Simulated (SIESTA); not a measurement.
A self-consistent single point of InSb (R3m, 2 atoms in the cell) with SIESTA.

Method: LDA PW92, numerical atomic orbitals DZP, PseudoDojo LDA standard norm-conserving potentials (rewritten from UPF to PSML) (SIESTA).

The change in words: lattice scaled by 0.98; kgrid.MonkhorstPack: 7 7 7 → 11 11 11. Reference geometry:
```yaml
crystal:
  lattice:
    - [0.00000, 3.23028, 3.23028]
    - [3.23028, 0.00000, 3.23028]
    - [3.23028, 3.23028, 0.00000]
  atoms:
    - { symbol: In, position: [0.00447, 0.00447, 0.00447] }
    - { symbol: Sb, position: [0.25000, 0.25000, 0.25000] }
```

Reference input (self-consistent single point, DFT, LDA PW92, numerical atomic orbitals DZP, PseudoDojo LDA standard norm-conserving potentials (rewritten from UPF to PSML)): XC.functional = LDA; XC.authors = PW92; potentials = PseudoDojo LDA standard; PAO.BasisSize = DZP; PAO.EnergyShift = 0.01 Ry; MeshCutoff = 350 Ry; kgrid.MonkhorstPack = 7 7 7; OccupationFunction = FD; ElectronicTemperature = 10 meV; MaxSCFIterations = 150; SCF.Mixer.Method = Pulay; SCF.Mixer.Weight = 0.1. This run's input differs from it in these lines:

```diff
@@ -10,7 +10,7 @@
 %endblock ChemicalSpeciesLabel
-LatticeConstant              4.568306 Ang
+LatticeConstant              4.476939 Ang
 %block LatticeVectors
-     0.000000000    0.707106748    0.707106748
-     0.707106748    0.000000000    0.707106748
-     0.707106748    0.707106748    0.000000000
+     0.000000000    0.707106798    0.707106798
+     0.707106798    0.000000000    0.707106798
+     0.707106798    0.707106798    0.000000000
 %endblock LatticeVectors
@@ -18,4 +18,4 @@
 %block AtomicCoordinatesAndAtomicSpecies
-     0.028865782    0.028865782    0.028865782  1
-     1.615140000    1.615140000    1.615140000  2
+     0.028288463    0.028288463    0.028288463  1
+     1.582837000    1.582837000    1.582837000  2
 %endblock AtomicCoordinatesAndAtomicSpecies
@@ -28,5 +28,5 @@
 %block kgrid.MonkhorstPack
-    7   0   0  0.0
-    0   7   0  0.0
-    0   0   7  0.0
+   11   0   0  0.0
+    0  11   0  0.0
+    0   0  11  0.0
 %endblock kgrid.MonkhorstPack
```

Output (repeated stretches shortened):

```
        iscf     Eharris(eV)        E_KS(eV)     FreeEng(eV)     dDmax    Ef(eV) dHmax(eV)
   scf:    1    -4268.769059    -4268.884766    -4268.884766  1.305290 -3.356326  3.816305
   scf:    2    -4269.062287    -4268.975073    -4268.975073  0.022546 -3.415449  3.184504
   scf:    3    -4269.314819    -4269.180576    -4269.180603  0.111531 -3.721727  0.610119
   scf:    4    -4269.185612    -4269.184236    -4269.184262  0.018680 -3.784378  0.341752
   scf:    5    -4269.186597    -4269.185475    -4269.185504  0.004270 -3.774913  0.209677
   [... 2 lines left out ...]
   scf:    8    -4269.186235    -4269.186235    -4269.186262  0.000075 -3.742230  0.000123
   scf:    9    -4269.186235    -4269.186235    -4269.186262  0.000023 -3.742155  0.000760
   scf:   10    -4269.186235    -4269.186235    -4269.186262  0.000023 -3.742253  0.000075
   scf:   11    -4269.186235    -4269.186235    -4269.186262  0.000004 -3.742245  0.000024
SCF Convergence by DM+H criterion
max |DM_out - DM_in|         :     0.0000038200
max |H_out - H_in|      (eV) :     0.0000239278
SCF cycle converged after 11 iterations

Using DM_out to compute the final energy and forces

siesta: E_KS(eV) =            -4269.1862

siesta: E_KS - E_eggbox =     -4269.1862

siesta: Atomic forces (eV/Ang):
     1   -0.252521   -0.252521   -0.252522
     2    0.252954    0.252954    0.252954
   Tot    0.000432    0.000432    0.000432
   Max    0.252954
   Res    0.252738    sqrt( Sum f_i^2 / 3N )
   Max    0.252954    constrained

Stress tensor Voigt[x,y,z,yz,xz,xy] (kbar):      -27.42      -27.42      -27.42       -8.10       -8.10       -8.10
(Free)E + p*V (eV/cell)    -4268.1005
Target enthalpy (eV/cell)    -4269.1863

siesta: Program's energy decomposition (eV):
siesta: FreeEng =     -4269.186262

   [... lines left out ...]
siesta: Cell volume =         63.449553 Ang**3
siesta:          27.41668844         17.49567439  kBar
   [... lines left out ...]
               5dxz    5dx2-y2
   2 14.473   1.289   0.210   0.449   0.449   0.449   0.437   0.437   0.437
              2.005   2.005   2.007   2.005   2.007   0.067   0.067   0.043

              0.067   0.043

mulliken: Qtot =       28.000

Mulliken Atomic Populations:
Atom #   charge [q] valence [e]  Species
     1    -0.527158   13.527158  In
     2     0.527158   14.472842  Sb
 Total     0.000000
```

The run converged in 11 iterations. Against the reference run the free energy goes up by 9.0 meV/atom, the pressure goes from -0.21 to 2.74 GPa and the largest force goes from 0.375 to 0.438 eV/Å.

The starting cell has typed, rounded lattice constants, without a prior relaxation at this level. Its lattice was rescaled by up to half a per cent. One atom was moved a little off its site on purpose. For this run, on top of that: lattice scaled by 0.98. Values carry the incompleteness of an atom-centred basis.

Cost on one core of a shared machine: roughly 50 s.
